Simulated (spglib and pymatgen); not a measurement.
The cell below is in an arbitrary setting: basis, origin, orientation and order of atoms are not standard.

```cif
data_Ir8Sc10Si20
_chemical_formula_sum 'Ir8 Sc10 Si20'
_space_group_name_H-M_alt 'P 1'
_space_group_IT_number 1
_cell_length_a 12.35162
_cell_length_b 17.46783
_cell_length_c 4.09326
_cell_angle_alpha 90.000
_cell_angle_beta 90.000
_cell_angle_gamma 135.000
loop_
_space_group_symop_operation_xyz
  'x, y, z'
loop_
_atom_site_label
_atom_site_type_symbol
_atom_site_fract_x
_atom_site_fract_y
_atom_site_fract_z
_atom_site_occupancy
Ir1 Ir 0.83945 0.33471 0.85858 1
Ir2 Ir 0.36983 0.09990 0.85858 1
Ir3 Ir 0.36983 0.37291 0.85858 1
Ir4 Ir 0.33163 0.83471 0.85858 1
Ir5 Ir 0.87765 0.87291 0.85858 1
Ir6 Ir 0.87765 0.10772 0.85858 1
Ir7 Ir 0.83945 0.60772 0.85858 1
Ir8 Ir 0.33163 0.59990 0.85858 1
Sc1 Sc 0.10464 0.35381 0.85858 1
Sc2 Sc 0.95058 0.02678 0.35858 1
Sc3 Sc 0.60464 0.18084 0.35858 1
Sc4 Sc 0.83644 0.46971 0.35858 1
Sc5 Sc 0.25870 0.68084 0.35858 1
Sc6 Sc 0.60464 0.73791 0.35858 1
Sc7 Sc 0.37284 0.23791 0.35858 1
Sc8 Sc 0.60464 0.96971 0.35858 1
Sc9 Sc 0.10464 0.85381 0.85858 1
Sc10 Sc 0.60464 0.52678 0.35858 1
Si1 Si 0.60464 0.28790 0.85858 1
Si2 Si 0.47282 0.78790 0.85858 1
Si3 Si 0.25013 0.84755 0.35858 1
Si4 Si 0.94663 0.70206 0.35858 1
Si5 Si 0.47104 0.55420 0.85858 1
Si6 Si 0.25013 0.50556 0.35858 1
Si7 Si 0.26265 0.00556 0.35858 1
Si8 Si 0.07026 0.51982 0.85858 1
Si9 Si 0.26265 0.36007 0.35858 1
Si10 Si 0.13902 0.05420 0.85858 1
Si11 Si 0.95915 0.86007 0.35858 1
Si12 Si 0.13902 0.18780 0.85858 1
Si13 Si 0.60464 0.41972 0.85858 1
Si14 Si 0.73824 0.15342 0.85858 1
Si15 Si 0.73646 0.91972 0.85858 1
Si16 Si 0.07026 0.65342 0.85858 1
Si17 Si 0.95915 0.20206 0.35858 1
Si18 Si 0.73824 0.68780 0.85858 1
Si19 Si 0.47104 0.01982 0.85858 1
Si20 Si 0.94663 0.34755 0.35858 1
```

**Question.** What is the symmetry of this crystal? Give space group, standard cell and sites.

**Answer.** Tetragonal, point group 4/mmm, Pearson symbol tP38; the primitive cell holds 38 atoms. Sites, in one of the equivalent choices of origin:

Space group P4/mbm (No. 127); a = b = 12.3516 Å, c = 4.0933 Å, α = β = γ = 90.00°

```
atom  site  symmetry       x       y       z
----  ----  --------  ------  ------  ------
Sc      4h      m.2m  0.3841  0.1159  0.5000
Sc      4h      m.2m  0.1730  0.3270  0.5000
Sc      2a     4/m..  0.0000  0.0000  0.0000
Si      4g      m.2m  0.0659  0.4341  0.0000
Si      8i       m..  0.2004  0.1660  0.0000
Si      8j       m..  0.0063  0.1517  0.5000
Ir      8i       m..  0.0191  0.2461  0.0000
```

Structure: Materials Project mp-1195748, relaxed with DFT. By spglib and pymatgen, symprec 0.01 Å.
